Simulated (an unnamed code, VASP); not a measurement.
# Cross-check of KNbSe3 between VASP and the unnamed code, part 2 of 2

Aim: how closely do two programs agree when they are given the same cell, functional and k mesh? The cell is invented: As first built, before any earlier steps moved the atoms or strained the cell (in the runner's words): Se for O in the KNbO3 structure of space group Amm2. It may not be a known or stable phase. The two relaxations start from unlike cells of this crystal (the structure described is the unnamed code's start), so only their ends are compared.

VASP 6.6.1 and the unnamed code.

So far: The structure; VASP: relaxation of cell and atoms, PBE.

### 3. The unnamed code: relaxation of cell and atoms, PBE

Level of this step: the unnamed code beside VASP: Kohn-Sham DFT, plane waves, PBE (unnamed code).

The unnamed code runs on its default PAW (the set named soft_2) files.

Its own start cell and the same functional, mesh and smearing now go to the unnamed code, which takes its cutoff from its data sets.

The input, input.yaml:

```yaml
crystal:
  lattice:
    - [4.5223485747, 0.0, 0.0]
    - [0.0, 3.2436542561, 3.2552049663]
    - [0.0, -3.2436542561, 3.2552049663]
  atoms:
    - { symbol: K, position: [0.5, 0.51195072, 0.51195072] }
    - { symbol: Nb, position: [0.0, 0.99963783, 0.99963783] }
    - { symbol: Se, position: [0.0, 0.53340624, 0.02870389] }
    - { symbol: Se, position: [0.0, 0.02870389, 0.53340624] }
    - { symbol: Se, position: [0.5, 0.03430132, 0.03430132] }
kpoints:
  mp_grid: { grid: [6, 6, 6] }
scf:
  occupations: { method: gaussian, width: 0.03 }
hamiltonian:
  xc: pbe
output:
  forces: true
  stress: true
relax:
  f_tol: 0.02
  max_steps: 60
  cell: {}
```

The run is started by

```
> dft run input.yaml --threads 2 --pin off --max-ram 4096MiB --backend cpu --events-out ev --progress --plain --runs-dir out
```

Numbers of over 12 decimals in the logs are rounded to 6 here.

What it wrote:

```text
Engine: dft, x86_64-unknown-linux-gnu
Pseudopotentials: kind: paw
Pseudopotential: K, paw, valence charge 9, recommended cutoff 420 eV (normal), K.paw
Pseudopotential: Nb, paw, valence charge 13, recommended cutoff 420 eV (normal), Nb.paw
Pseudopotential: Se, paw, valence charge 16, recommended cutoff 420 eV (normal), Se.paw
Functional definition: PBE
  parameter kappa = 0.804
  parameter beta = 0.066725
  exchange = pbe_x(kappa = kappa, mu = beta*pi^2/3)
  correlation = pbe_c(beta = beta)
Crystal: 5 atoms, lattice volume = 95.501 Å³
Basis set: ecut = 420 eV, 1863 PW (Γ), exchange–correlation on 64×64×64 points (8 copies of the dense FFT grid, shifted against one another)
Bands: 42, of which v1, the nominal top of the filled ones, is band 35 counted from 1 (34 counted from 0)
Symmetry: 4 space group operations
Space group: Amm2 (ITA 38), of the structure as read, at distance tolerance 4.6e-5 Å
k-points: 52 of 216 (time reversal used)
Non-local potential: K, projectors of the file, l = 0: 3, l = 1: 2, l = 2: 2
Non-local potential: Nb, projectors of the file, l = 0: 3, l = 1: 2, l = 2: 2, l = 3: 1
Non-local potential: Se, projectors of the file, l = 0: 2, l = 1: 2, l = 2: 3, l = 3: 1
PAW form: soft (Blöchl's): semilocal exchange-correlation on the pseudo side does not see the compensation charge
PAW one-centre angular grid: K, 110 points (default); XC on 64 Gauss nodes
PAW one-centre angular grid: Nb, 590 points (default); XC on 64 Gauss nodes
PAW one-centre angular grid: Se, 590 points (default); XC on 64 Gauss nodes
Initial density: superposition of atomic densities (neutral atoms: chi_scale 0, normalization atom), corrected by the library's trained network
Initial wavefunctions: pseudopotential atomic-orbital guess
Functional: x = pbe(κ = 0.804, μ = 0.219515), c = pbe(β = 0.066725)
SCF iter   1: F=—  HF=-22496.621794 eV  |F-HF|=—  |Δ(HF+E_count)|=         —  Δρ=4.24e-3  dr2=2.53e-2  ethr=1.77e-3  ⟨swp⟩=7.1  Hψ=8400  notcnv=0
preconditioner: auto → LDOS  [metal: Δε(μ)=0.007 eV  Ē_g=11.263 eV  σ=0.030 eV  W_gap=0.13  n_scr=26 (ndim 8)  ℏωp=20.8 eV  f_vac=0.014  D(μ)=1.83/eV (n_scr^D=6)  β→1.0]
SCF iter   2: F=—  HF=-22496.620573 eV  |F-HF|=—  |Δ(HF+E_count)|=   1.22e-3  Δρ=2.03e-3  dr2=5.08e-3  ethr=3.61e-5  ⟨swp⟩=2.5  Hψ=4029  notcnv=0  defer=115
SCF iter   3: F=—  HF=-22496.619533 eV  |F-HF|=—  |Δ(HF+E_count)|=   1.04e-3  Δρ=7.70e-4  dr2=1.04e-3  ethr=7.25e-6  ⟨swp⟩=2.0  Hψ=3325  notcnv=0  defer=115
SCF iter   4: F=—  HF=-22496.619261 eV  |F-HF|=—  |Δ(HF+E_count)|=   2.72e-4  Δρ=2.27e-4  dr2=8.34e-5  ethr=1.49e-6  ⟨swp⟩=2.0  Hψ=2883  notcnv=0  defer=115
SCF iter   5: F=—  HF=-22496.619188 eV  |F-HF|=—  |Δ(HF+E_count)|=   7.26e-5  Δρ=7.35e-5  dr2=7.04e-6  ethr=1.19e-7  ⟨swp⟩=2.0  Hψ=2545  notcnv=0  defer=115
SCF iter   6: F=—  HF=-22496.619187 eV  |F-HF|=—  |Δ(HF+E_count)|=   9.69e-7  Δρ=1.92e-5  dr2=3.80e-7  ethr=1.01e-8  ⟨swp⟩=2.0  Hψ=3046  notcnv=0  defer=115
SCF iter   7: F=-22496.619187 eV  HF=-22496.619187 eV  |F-HF|=3.38e-9  |Δ(HF+E_count)|=   7.60e-9  Δρ=4.47e-6  dr2=1.43e-8  ethr=1.43e-10  ⟨swp⟩=4.8  Hψ=7408  notcnv=0
SCF 1 converged in 7 iterations: F = -22496.619187 eV  dr2 = 1.43e-8
  greatest PAW one-centre occupation: 1.000 electrons in one spin orbital (limit 2), on the Se atom at site 3 (counted from 0), in its partial waves of l = 2
relax step   1: F+E_penalty+E_count = -22496.61918708 eV  Δ(F+E_penalty+E_count) = +0.000e0 eV  max|allowed force component| = 4.564e0 eV/Å  Δτ_max = 0.0000 Å  P = +47.417 GPa  Ω = 95.501 Å³  (7 SCF iters, dr2 threshold 1.00e-7 eV, accepted)
[...]
relax step   7: F+E_penalty+E_count = -22501.18012869 eV  Δ(F+E_penalty+E_count) = -1.059e-3 eV  max|allowed force component| = 5.235e-3 eV/Å  Δτ_max = 0.0327 Å  P = -0.003 GPa  Ω = 134.107 Å³  energy of the carried Pulay correction = -4.847e-3 eV  (8 SCF iters, dr2 threshold 4.37e-8 eV, accepted)
[...]
relax step   8: F+E_penalty+E_count = -22501.19407105 eV  Δ(F+E_penalty+E_count) = -1.394e-2 eV  max|allowed force component| = 5.014e-3 eV/Å  Δτ_max = 0.0000 Å  P = +0.224 GPa  Ω = 134.107 Å³  stress off target by 2.73e-1 GPa  SCF on the basis re-selected at this cell (its energy is not comparable with the rows above)  (8 SCF iters)
[...]
relax step   9: F+E_penalty+E_count = -22501.19443611 eV  Δ(F+E_penalty+E_count) = -3.651e-4 eV  max|allowed force component| = 1.432e-3 eV/Å  Δτ_max = 0.0123 Å  P = +0.011 GPa  Ω = 134.555 Å³  energy of the carried Pulay correction = -2.818e-5 eV  (6 SCF iters, dr2 threshold 1.86e-7 eV, accepted)
[...]
relax step  10: F+E_penalty+E_count = -22501.19445987 eV  Δ(F+E_penalty+E_count) = -2.377e-5 eV  max|allowed force component| = 1.382e-3 eV/Å  Δτ_max = 0.0000 Å  P = +0.011 GPa  Ω = 134.555 Å³  stress off target by 1.86e-2 GPa  SCF on the basis re-selected at this cell (its energy is not comparable with the rows above)  (7 SCF iters)
basis re-selected at this cell: Δ(F+E_penalty+E_count) = -2.377e-5 eV, ΔP = -0.000 GPa vs the last step (what re-selecting the basis moved, of the pressure what is left beyond the Pulay correction that the steps carried, after the strain that the cell walked since its last selection, with what the two solves' SCF thresholds leave and, on support functions, any second-order correction that the steps lacked; it is no m [...]
SCF converged after 7 iterations
Free energy (F): -22501.194460 eV
Harris-Foulkes:  -22501.194460 eV  (|F-HF|=1.82e-11)
Internal energy: -22501.194460 eV  (E = F + TS)
E sigma→0 (E₀):  -22501.194460 eV
Fermi energy:    7.707553 eV
--- Per-component energies (eV) ---
  E_band       = -1449.615437
  E_kinetic    = 1002.217312
  E_local      = -9715.910629  (includes V_loc(G=0)·N_el)
  E_nonlocal   = -1657.744539
  E_hartree    = 4535.256632
  E_xc         = -623.038776
  E_vxc        = -671.925158  (∫ρ·V_xc dr)
  E_paw        = -9587.498568  (= ΣΔE_a)
  E_vpaw       = 523.235953  (= ΣTr[D̂ρ^β])
  E_aug_tail   = -0.001725  (compensation charges beyond the density's cutoff)
  E_ewald      = -6454.474168
  E_smearing   = -0.000000  (= −TS)
  E_closure    = -0.000000  (closes the sum)
  Σ components = -22501.194460   (vs F -22501.194460, Δ=0.00e0)
--- Forces (eV/Å), atoms counted from 1 ---
  atom   1  K      0.00000000     0.00000000    -0.00038351
  atom   2  Nb     0.00000000     0.00000000     0.00138174
  atom   3  Se     0.00000000    -0.00044088    -0.00037679
  atom   4  Se     0.00000000     0.00044088    -0.00037679
  atom   5  Se    -0.00000000     0.00000000    -0.00024554
  max |Σ_I F_I| component: 9.07e-7 eV/Å
--- Stress (GPa, compression-positive) ---
        0.018645       0.000000       0.000000
        0.000000       0.006522       0.000000
        0.000000       0.000000       0.007411
  P = ⅓ Tr σ = 0.0109 GPa (0.109 kbar)
--- Relaxed structure (8 steps of the walk, 8 accepted, 2 SCFs on fresh bases) ---
  F+E_penalty+E_count = -22501.19445987 eV   max|allowed force component| = 1.382e-3 eV/Å   (the final SCF, on the basis selected at the relaxed cell)
  cell:  # Å, volume = 134.5546 Å³
    - [5.123762, -6.279247755044495e-17, 0]
    - [-4.503790092542256e-17, 3.623621, 3.623571]
    - [4.503790092542256e-17, -3.623621, 3.623571]
  atoms:
    - { symbol: K, position: [0.500000, 0.522025, 0.522025] }
    - { symbol: Nb, position: [0, 1.020575, 1.020575] }
    - { symbol: Se, position: [2.034856118819388e-19, 0.521518, 0.021927] }
    - { symbol: Se, position: [-2.0348561188193957e-19, 0.021927, 0.521518] }
    - { symbol: Se, position: [0.500000, 0.021955, 0.021955] }
```

Elapsed: 32 s, on 2 threads of AMD EPYC 9R45 (Zen 5), shared host; peak memory 0.6 GiB.

The column dr2 measures how far the density is from self-consistency, as an energy; F and HF (Harris–Foulkes) agree once it is small.

### 4. Side by side

Known differences besides the potentials themselves: the data sets hold 70 valence electrons in the unnamed code (on its default PAW (the set named soft_2) files) and 40 in VASP; the cutoff is 420 eV in the unnamed code and 500 eV in VASP; the unnamed code adds a Pulay correction to the stress that steers its cell, VASP none. Total energies have different zeros and are not compared.

The two programs side by side:

```tsv
quantity	unnamed code	VASP	difference
volume (Å³)	134.55	134.58	-0.02 %
edge a after relaxation, in the typed setting (Å)	5.124	5.124	-0.01 %
```

### 5. What came out

```
difference in volume (relaxation of cell and atoms, PBE) : -0.018 %
```

In words: The difference in volume is -0.018 % (relaxation of cell and atoms, PBE), within the 1.2 % picked in this series as the mark of a large difference, as far as the stopping tolerances let one tell. The data sets hold unlike numbers of valence electrons (70 in the unnamed code and 40 in VASP), so part of the differences may come from the potentials. Such differences can come from data sets, numerical settings and the points named under the comparisons, not from the functional's error against experiment.

[Lines on the potential files, build, host, timing and source positions are cut from VASP's logs without a mark.]

[Logs are printed without paths, hosts, clocks, repeated set-up lines and the standing remarks that a program may print on its own settings, such as how far it seeks lower states.]

[Hosts, paths, dates, database ids (printed as entryN), source tags and the programs' standing remarks are cut or masked in the printed files.]

[VASP runs that did not converge can be left out without a line of their own.]
